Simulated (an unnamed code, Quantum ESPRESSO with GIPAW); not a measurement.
## 13C and 1H NMR of C2H3N2O, calculated

The task is to compute the NMR parameters of C2H3N2O site by site.

Calculated with Quantum ESPRESSO with GIPAW 8.0dev (patched build); DFT, PBEsol, plane-wave PAW (pslibrary 1.0.0 recipes), scalar-relativistic, GIPAW; a patched development version of the program.

## 1. Starting point

It takes space group Cmcm (No. 63, orthorhombic). Conventional cell: a = 7.373 Å, b = 7.546 Å, c = 10.579 Å, α = 90.00°, β = 90.00°, γ = 90.00°. O has 1 C at 1.26 Å nearest. Nearest to N lie 1 H at 1.05 Å and 2 C at 1.36 to 1.45 Å. C has 1 O at 1.26 Å and 2 N at 1.36 Å nearest. Nearest to C lie 1 H at 1.10 Å and 2 N at 1.45 Å and 1 C at 1.57 Å. Nearest to H lie 1 C at 1.10 Å. Nearest to H lie 1 N at 1.05 Å. Farther neighbours and most contacts between anions are not listed.

The cell is an entry of the Crystallography Open Database; it need not be the form that is stable at ambient conditions.

This structure had its atoms relaxed beforehand (DFT, PBEsol, plane-wave PAW (pslibrary 1.0.0 recipes), Quantum ESPRESSO with GIPAW), starting from the database entry, since shieldings follow bond lengths closely.

## 2. Self-consistent run

The shielding is a linear response of the occupied states, which this run provides. It is converged far beyond what an energy needs, since the response uses the wavefunctions themselves. No empty states are asked for: the response is solved without them. The mesh has a spacing of 0.40 Å⁻¹ at most. The PAW files were made with ld1.x from the pslibrary 1.0.0 recipes, with GIPAW reconstruction switched on.

The input, scf.in:

```
&control
  calculation = 'scf'
  prefix = 'x'
  outdir = './tmp/'
  pseudo_dir = './'
/
&system
  ibrav = 0
  nat = 32
  ntyp = 4
  ecutwfc = 55
  ecutrho = 340
  nbnd = 54
/
&electrons
  conv_thr = 1.0d-10
  mixing_beta = 0.7
  electron_maxstep = 100
/
ATOMIC_SPECIES
  O 15.999 O.pbesol-n-kjpaw_psl.1.0.0-gipaw.UPF
  N 14.007 N.pbesol-n-kjpaw_psl.1.0.0-gipaw.UPF
  C 12.011 C.pbesol-n-kjpaw_psl.1.0.0-gipaw.UPF
  H 1.008 H.pbesol-kjpaw_psl.1.0.0-gipaw.UPF
CELL_PARAMETERS angstrom
  3.68650000 -3.77300000 0.00000000
  3.68650000 3.77300000 0.00000000
  0.00000000 0.00000000 10.57900000
ATOMIC_POSITIONS crystal
  O 0.78272908 0.21727092 0.03816974
  O 0.21727092 0.78272908 0.53816974
  O 0.21727092 0.78272908 0.96183026
  O 0.78272908 0.21727092 0.46183026
  N 0.48828697 0.81293551 0.13457227
  N 0.51171303 0.18706449 0.63457227
  N 0.81293551 0.48828697 0.86542773
  N 0.18706449 0.51171303 0.36542773
  N 0.51171303 0.18706449 0.86542773
  N 0.48828697 0.81293551 0.36542773
  N 0.18706449 0.51171303 0.13457227
  N 0.81293551 0.48828697 0.63457227
  C 0.70899121 0.29100879 0.93150913
  C 0.29100879 0.70899121 0.43150913
  C 0.29100879 0.70899121 0.06849087
  C 0.70899121 0.29100879 0.56849087
  C 0.46289435 0.32425542 0.75000000
  C 0.53710565 0.67574458 0.25000000
  C 0.32425542 0.46289435 0.25000000
  C 0.67574458 0.53710565 0.75000000
  H 0.26891053 0.39782586 0.75000000
  H 0.73108947 0.60217414 0.25000000
  H 0.39782586 0.26891053 0.25000000
  H 0.60217414 0.73108947 0.75000000
  H 0.60767456 0.95561972 0.09778696
  H 0.39232544 0.04438028 0.59778696
  H 0.95561972 0.60767456 0.90221304
  H 0.04438028 0.39232544 0.40221304
  H 0.39232544 0.04438028 0.90221304
  H 0.60767456 0.95561972 0.40221304
  H 0.04438028 0.39232544 0.09778696
  H 0.95561972 0.60767456 0.59778696
K_POINTS automatic
  3 3 2 0 0 0
```

On the command line:

```console
$ mpirun -np 4 pw.x -nk 4 -in scf.in > scf.out
```

The program printed:

```text
[...]
as large as its charge; the limit is 4.5
     Functions over the limit replaced by smooth ones with the moment of the charge, as mend_augmentation asks: 2
     This moves results (see INPUT_PW). Waves and levels in the save fit builds from 8.0dev_s219 on
     using ibrav=0 with symmetry is DISCOURAGED, use correct ibrav instead

     bravais-lattice index     =            0
     lattice parameter (alat)  =       9.9683  a.u.
     unit-cell volume          =    1985.9681 (a.u.)^3
     number of atoms/cell      =           32
     number of atomic types    =            4
     number of electrons       =       108.00
     number of Kohn-Sham states=           54
     kinetic-energy cutoff     =      55.0000  Ry
     charge density cutoff     =     340.0000  Ry
     scf convergence threshold =      1.0E-10
     mixing beta               =       0.7000
     number of iterations used =            8  plain     mixing
     Exchange-correlation= SLA-PW-PSX-PSC
                           (   1   4  10   8   0   0   0)
[...]
O                 6.00    15.99900     O ( 1.00)
     N                 5.00    14.00700     N ( 1.00)
     C                 4.00    12.01100     C ( 1.00)
     H                 1.00     1.00800     H ( 1.00)

      8 Sym. Ops., with inversion, found ( 4 have fractional translation)
[...]
number of k points=     8
[...]
Dense  grid:   210265 G-vectors     FFT dimensions: (  60,  60, 120)

     Smooth grid:   109463 G-vectors     FFT dimensions: (  48,  48,  96)

     Check: negative core charge=   -0.000009

     Initial potential from superposition of free atoms

     starting charge     107.9995, renormalised to     108.0000
     Starting wfcs are   92 randomized atomic wfcs

     Self-consistent Calculation

     iteration #  1     ecut=    55.00 Ry     beta= 0.70
     Davidson diagonalization with overlap
     ethr =  1.00E-02,  avg # of iterations =  2.0

     total energy              =    -544.91978974 Ry
     estimated scf accuracy    <       3.28974135 Ry

     iteration #  2     ecut=    55.00 Ry     beta= 0.70
     Davidson diagonalization with overlap
     ethr =  3.05E-03,  avg # of iterations =  4.6

     total energy              =    -546.04680716 Ry
     estimated scf accuracy    <       0.75798927 Ry

     iteration #  3     ecut=    55.00 Ry     beta= 0.70
     Davidson diagonalization with overlap
     ethr =  7.02E-04,  avg # of iterations =  6.6

     total energy              =    -546.24226184 Ry
     estimated scf accuracy    <       0.57639292 Ry

[...]
total energy              =    -546.29766501 Ry
[...]
iteration # 24     ecut=    55.00 Ry     beta= 0.70
     Davidson diagonalization with overlap
     ethr =  1.14E-12,  avg # of iterations =  2.4

     total energy              =    -546.29766501 Ry
     estimated scf accuracy    <          8.7E-10 Ry

     iteration # 25     ecut=    55.00 Ry     beta= 0.70
     Davidson diagonalization with overlap
     ethr =  8.01E-13,  avg # of iterations =  5.6

     End of self-consistent calculation
     [one-electron energies left out]

!    total energy              =    -546.29766501 Ry
     total all-electron energy =     -2094.492902 Ry
     estimated scf accuracy    <          9.5E-11 Ry

     The total energy is the sum of the following terms:
     one-electron contribution =    -297.27696549 Ry
     hartree contribution      =     193.30695580 Ry
     xc contribution           =    -120.34129502 Ry
     ewald contribution        =    -177.22466831 Ry
     one-center paw contrib.   =    -144.76169199 Ry

     convergence has been achieved in  25 iterations
[...]
JOB DONE.
```

Elapsed: 2.2 min, on 4 MPI ranks of Arm Neoverse V1, shared host; peak memory 1.1 GiB.

It converged in 25 cycles to an estimated accuracy of 9e-11 Ry, on 8 irreducible k-points.

## 3. GIPAW: job nmr

The job finds the current that a weak uniform field induces (applied as a long wave, q_gipaw) and the field that this current makes at each nucleus. On atoms with p or d valence electrons much of the paramagnetic part arises close to the nucleus, where the PAW partial waves rebuild the true states. pawproj makes the reconstruction use the PAW data sets' own projectors.

The input, nmr.in:

```
&inputgipaw
  job = 'nmr'
  prefix = 'x'
  tmp_dir = './tmp/'
  restart_mode = 'from_scratch'
  verbosity = 'low'
  q_gipaw = 0.01
  spline_ps = .true.
  conv_threshold = 1.0d-11
  use_nmr_macroscopic_shape = .false.
  pawproj(1) = .true.
  pawproj(2) = .true.
  pawproj(3) = .true.
  pawproj(4) = .true.
/
```

On the command line:

```console
$ mpirun -np 4 gipaw.x -in nmr.in > nmr.out
```

The program printed:

```text
[banner, memory and clock lines left out]
[a note of our patched build left out]

     Parallelizing q-star over 1 images

     IMPORTANT: XC functional enforced from input :
     Exchange-correlation= PBESOL
                           (   1   4  10   8   0   0   0)
     Any further DFT definition will be discarded
     Please, verify this is what you really want

     In N.pbesol-n-kjpaw_psl.1.0.0-gipaw.UPF the largest augmentation function (projectors 1 and 4, L = 1) is 9.4 times
     as large as its charge; the limit is 4.5
     Functions over the limit replaced by smooth ones with the moment of the charge, as in the saved run: 2

     Check: negative core charge=   -0.000009
[...]
projs nearly linearly dependent: l=0  n1,n2= 1, 2  s=  0.99970544
[...]
alpha_pv=     42.6695 eV

     spline_ps is .false., expect some extrapolation errors

     q-space interpolation up to    66.00 Rydberg

     GIPAW job: nmr
     NMR macroscopic correction: no
[...]
Computing the magnetic susceptibility     isolve=0    ethr=  0.1000E-10
     Starting from scratch
     k-point #    1 of     8      pool #  1    cpu time:       1.2
[...]
End of magnetic susceptibility calculation

     f-sum rule (1st term):
          -103.8742          0.0000          0.0000
            -0.0000       -103.7856          0.0000
             0.0000          0.0000       -103.9617

     f-sum rule (2nd term):
            -1.7773         -0.0000          0.0000
            -0.0000         -1.8651          0.0000
             0.0000          0.0000         -1.6891

     f-sum rule (should be  -105.6465):
          -105.6515          0.0000          0.0000
            -0.0000       -105.6507          0.0000
             0.0000          0.0000       -105.6508

[... susceptibilities left out ...]
     Contributions to the NMR chemical shifts: -------------------------------

     Macroscopic shape contribution in ppm:                    0.00
             0.0000          0.0000          0.0000
             0.0000          0.0000          0.0000
             0.0000          0.0000          0.0000

     Core contribution in ppm:

     Atom  1  O   pos: (  0.698860 -0.404449  0.076549)  core sigma:         270.50
     Atom  2  O   pos: (  0.698860  0.404449  1.079295)  core sigma:         270.50
     Atom  3  O   pos: (  0.698860  0.404449  1.928942)  core sigma:         270.50
     Atom  4  O   pos: (  0.698860 -0.404449  0.926196)  core sigma:         270.50
     Atom  5  N   pos: (  0.909373  0.232208  0.269883)  core sigma:         235.22
     Atom  6  N   pos: (  0.488348 -0.232208  1.272629)  core sigma:         235.22
     Atom  7  N   pos: (  0.909373 -0.232208  1.735607)  core sigma:         235.22
     Atom  8  N   pos: (  0.488348  0.232208  0.732862)  core sigma:         235.22
     Atom  9  N   pos: (  0.488348 -0.232208  1.735607)  core sigma:         235.22
     Atom 10  N   pos: (  0.909373  0.232208  0.732862)  core sigma:         235.22
     Atom 11  N   pos: (  0.488348  0.232208  0.269883)  core sigma:         235.22
     Atom 12  N   pos: (  0.909373 -0.232208  1.272629)  core sigma:         235.22
     Atom 13  C   pos: (  0.698860 -0.298965  1.868133)  core sigma:         199.99
     Atom 14  C   pos: (  0.698860  0.298965  0.865388)  core sigma:         199.99
     Atom 15  C   pos: (  0.698860  0.298965  0.137358)  core sigma:         199.99
     Atom 16  C   pos: (  0.698860 -0.298965  1.140103)  core sigma:         199.99
     Atom 17  C   pos: (  0.550108 -0.099163  1.504118)  core sigma:         199.99
     Atom 18  C   pos: (  0.847613  0.099163  0.501373)  core sigma:         199.99
     Atom 19  C   pos: (  0.550108  0.099163  0.501373)  core sigma:         199.99
     Atom 20  C   pos: (  0.847613 -0.099163  1.504118)  core sigma:         199.99
     Atom 21  H   pos: (  0.465956  0.092208  1.504118)  core sigma:           0.00
     Atom 22  H   pos: (  0.931765 -0.092208  0.501373)  core sigma:           0.00
     Atom 23  H   pos: (  0.465956 -0.092208  0.501373)  core sigma:           0.00
     Atom 24  H   pos: (  0.931765  0.092208  1.504118)  core sigma:           0.00
     Atom 25  H   pos: (  1.092524  0.248871  0.196111)  core sigma:           0.00
     Atom 26  H   pos: (  0.305196 -0.248871  1.198856)  core sigma:           0.00
     Atom 27  H   pos: (  1.092524 -0.248871  1.809380)  core sigma:           0.00
     Atom 28  H   pos: (  0.305196  0.248871  0.806635)  core sigma:           0.00
     Atom 29  H   pos: (  0.305196 -0.248871  1.809380)  core sigma:           0.00
     Atom 30  H   pos: (  1.092524  0.248871  0.806635)  core sigma:           0.00
     Atom 31  H   pos: (  0.305196  0.248871  0.196111)  core sigma:           0.00
     Atom 32  H   pos: (  1.092524 -0.248871  1.198856)  core sigma:           0.00

     Bare contribution in ppm:

     Atom  1  O   pos: (  0.698860 -0.404449  0.076549)  bare sigma:          18.72
[...]
Atom  2  O   pos: (  0.698860  0.404449  1.079295)  bare sigma:          18.72
[...]
Atom  3  O   pos: (  0.698860  0.404449  1.928942)  bare sigma:          18.72
[...]
Atom  4  O   pos: (  0.698860 -0.404449  0.926196)  bare sigma:          18.72
[...]
Atom 21  H   pos: (  0.465956  0.092208  1.504118)  para_lq sigma:           0.00
[...]
Atom 22  H   pos: (  0.931765 -0.092208  0.501373)  para_lq sigma:           0.00
[...]
Atom 23  H   pos: (  0.465956 -0.092208  0.501373)  para_lq sigma:           0.00
[...]
Atom 24  H   pos: (  0.931765  0.092208  1.504118)  para_lq sigma:           0.00
[...]
Atom 25  H   pos: (  1.092524  0.248871  0.196111)  para_lq sigma:           0.00
[...]
Atom 26  H   pos: (  0.305196 -0.248871  1.198856)  para_lq sigma:           0.00
[...]
Atom 27  H   pos: (  1.092524 -0.248871  1.809380)  para_lq sigma:           0.00
[...]
Atom 28  H   pos: (  0.305196  0.248871  0.806635)  para_lq sigma:           0.00
[...]
Atom 29  H   pos: (  0.305196 -0.248871  1.809380)  para_lq sigma:           0.00
[...]
Atom 30  H   pos: (  1.092524  0.248871  0.806635)  para_lq sigma:           0.00
[...]
Atom 31  H   pos: (  0.305196  0.248871  0.196111)  para_lq sigma:           0.00
[...]
Atom 32  H   pos: (  1.092524 -0.248871  1.198856)  para_lq sigma:           0.00
[...]
Total NMR chemical shifts in ppm: ---------------------------------------
     (adopting the Simpson convention for anisotropy and asymmetry)-----------

     Atom  1  O   pos: (  0.698860 -0.404449  0.076549)  Total sigma:          75.95
           -14.9384          0.0000         -0.0000
             0.0000        219.2540        119.3215
            -0.0000        125.2965         23.5361

     O       1    anisotropy:    303.13    eta:    0.1005
[...]
Atom  2  O   pos: (  0.698860  0.404449  1.079295)  Total sigma:          75.95
[... its tensor is left out ...]
     Atom  3  O   pos: (  0.698860  0.404449  1.928942)  Total sigma:          75.95
[... its tensor is left out ...]
     Atom  4  O   pos: (  0.698860 -0.404449  0.926196)  Total sigma:          75.95
[... its tensor is left out ...]
     Atom  5  N   pos: (  0.909373  0.232208  0.269883)  Total sigma:         117.02
           126.6091         -5.3438         21.9910
           -18.6887        125.3571         17.7622
            80.4243         25.0993         99.0913

     N       5    anisotropy:    -97.86    eta:    0.5083
[...]
Atom  6  N   pos: (  0.488348 -0.232208  1.272629)  Total sigma:         117.02
[... its tensor is left out ...]
     Atom  7  N   pos: (  0.909373 -0.232208  1.735607)  Total sigma:         117.02
[... its tensor is left out ...]
     Atom  8  N   pos: (  0.488348  0.232208  0.732862)  Total sigma:         117.02
[... its tensor is left out ...]
     Atom  9  N   pos: (  0.488348 -0.232208  1.735607)  Total sigma:         117.02
[... its tensor is left out ...]
     Atom 10  N   pos: (  0.909373  0.232208  0.732862)  Total sigma:         117.02
[... its tensor is left out ...]
     Atom 11  N   pos: (  0.488348  0.232208  0.269883)  Total sigma:         117.02
[... its tensor is left out ...]
     Atom 12  N   pos: (  0.909373 -0.232208  1.272629)  Total sigma:         117.02
[... its tensor is left out ...]
     Atom 13  C   pos: (  0.698860 -0.298965  1.868133)  Total sigma:           1.47
           -57.3372          0.0000          0.0000
            -0.0000         44.3516         15.0166
             0.0000         14.6354         17.3988

     C      13    anisotropy:    -88.21    eta:    0.6814
[...]
Atom 14  C   pos: (  0.698860  0.298965  0.865388)  Total sigma:           1.47
[... its tensor is left out ...]
     Atom 15  C   pos: (  0.698860  0.298965  0.137358)  Total sigma:           1.47
[... its tensor is left out ...]
     Atom 16  C   pos: (  0.698860 -0.298965  1.140103)  Total sigma:           1.47
[... its tensor is left out ...]
     Atom 17  C   pos: (  0.550108 -0.099163  1.504118)  Total sigma:          97.96
            90.1498         18.7667          0.0000
            17.5327         85.9581          0.0000
             0.0000         -0.0000        117.7814

     C      17    anisotropy:    -42.27    eta:    0.4066
[...]
Atom 18  C   pos: (  0.847613  0.099163  0.501373)  Total sigma:          97.96
[... its tensor is left out ...]
     Atom 19  C   pos: (  0.550108  0.099163  0.501373)  Total sigma:          97.96
[... its tensor is left out ...]
     Atom 20  C   pos: (  0.847613 -0.099163  1.504118)  Total sigma:          97.96
[... its tensor is left out ...]
     Atom 21  H   pos: (  0.465956  0.092208  1.504118)  Total sigma:          17.67
            13.9666         -3.7626          0.0000
            -4.8398         21.8009         -0.0000
             0.0000         -0.0000         17.2399

     H      21    anisotropy:      9.05    eta:    0.8577
[...]
Atom 22  H   pos: (  0.931765 -0.092208  0.501373)  Total sigma:          17.67
[... its tensor is left out ...]
     Atom 23  H   pos: (  0.465956 -0.092208  0.501373)  Total sigma:          17.67
[... its tensor is left out ...]
     Atom 24  H   pos: (  0.931765  0.092208  1.504118)  Total sigma:          17.67
[... its tensor is left out ...]
     Atom 25  H   pos: (  1.092524  0.248871  0.196111)  Total sigma:          13.05
            24.8375          2.5486         -7.6115
             2.3496          4.7790         -1.9267
            -5.6030         -2.0744          9.5206

     H      25    anisotropy:     21.96    eta:    0.2292
[...]
Atom 26  H   pos: (  0.305196 -0.248871  1.198856)  Total sigma:          13.05
[... its tensor is left out ...]
     Atom 27  H   pos: (  1.092524 -0.248871  1.809380)  Total sigma:          13.05
[... its tensor is left out ...]
     Atom 28  H   pos: (  0.305196  0.248871  0.806635)  Total sigma:          13.05
[... its tensor is left out ...]
     Atom 29  H   pos: (  0.305196 -0.248871  1.809380)  Total sigma:          13.05
[... its tensor is left out ...]
     Atom 30  H   pos: (  1.092524  0.248871  0.806635)  Total sigma:          13.05
[... its tensor is left out ...]
     Atom 31  H   pos: (  0.305196  0.248871  0.196111)  Total sigma:          13.05
[... its tensor is left out ...]
     Atom 32  H   pos: (  1.092524 -0.248871  1.198856)  Total sigma:          13.05
[... its tensor is left out ...]
```

It took 21 min on 4 MPI ranks; peak memory 0.89 GiB; 83 min of CPU time.

The f-sum rule is met to 0.0050 of 105.6 (0.005 %). Converged shieldings require that this miss be small, but a small miss does not prove them. This build smooths some augmentation functions of the files as it reads them, which, it says, moves results; by how much was not measured here.

From the symmetric part of each tensor, with principal values σ11 ≤ σ22 ≤ σ33: σ_iso is their mean, the span is σ33 − σ11 and the skew 3(σ_iso − σ22)/span. (gipaw.x prints an anisotropy in another convention.)

```
site  atom no.  atoms in cell  σ_iso (ppm)  span (ppm)   skew
   O         1              4         76.0       313.3   0.87
   N         5              8        117.0       114.4  -0.42
C(1)        13              4          1.5       108.2  -0.26
C(2)        17              4         98.0        48.0  -0.52
H(1)        21              4        17.67       11.64   0.11
H(2)        25              8        13.05       23.64   0.72
```

The macroscopic shape term is switched off. For a spherical sample the valence susceptibility of this run would add about 6 ppm to every site, a rough estimate, since the susceptibility converges slowly and lacks part of the PAW terms. Differences within the crystal don't depend on it, but shieldings of different compounds can't be compared to better than a few ppm without it.

In this run the largest span is that of O (site symmetry m), with principal values -35.2, -14.9 and 278.0 ppm. On O the least shielded direction lies along its short bond to C.

How the isotropic values are made up (ppm). The core part is that of the free atom's core; bare is the current of the smooth valence states; the last two are what the PAW spheres add to the diamagnetic and the paramagnetic current:

```
site   core   bare  reconstruction, dia  reconstruction, para
   O  270.5   18.7                 17.7                -230.9
   N  235.2    5.3                  7.5                -131.0
C(1)  200.0  -79.6                  4.5                -123.4
C(2)  200.0  -30.1                  4.5                 -76.4
H(1)    0.0   16.6                  1.1                   0.0
H(2)    0.0   12.1                  0.9                   0.0
```

[end of part 1 of 2]

[Banner, clock, file and message-heading lines were taken out of the pw.x and gipaw.x logs.]

[Logs are printed without paths, hosts, clocks, repeated set-up lines and the standing remarks that a program may print on its own settings, such as how far it seeks lower states.]

[Hosts, paths, dates, database ids (printed as entryN), source tags and the programs' standing remarks are cut or masked in the printed files.]

[Where no reference line passes its bar on scatter, no shift is given, so a measured shift of this compound may stand uncompared.]
